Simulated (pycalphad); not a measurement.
Phase fractions of Ta-58.7Ti (at.%)

Source of the numbers: pycalphad with the COST 507 light-alloy database (1999); pressure 1 atm. The database dates from 1999; later assessments differ in places, in temperatures and in the compounds included. Phase fractions are per mole of atoms. Kinetics are ignored, which matters at the lower temperatures.

```
T (°C)  LIQUID  BCC_A2  HCP_A3
------  ------  ------  ------
2177     1.000       -       -
2027     0.345   0.655       -
577          -   0.695   0.305
427          -   0.497   0.503
277          -   0.442   0.558
```

BCC_A2 is bcc; HCP_A3 is hcp.
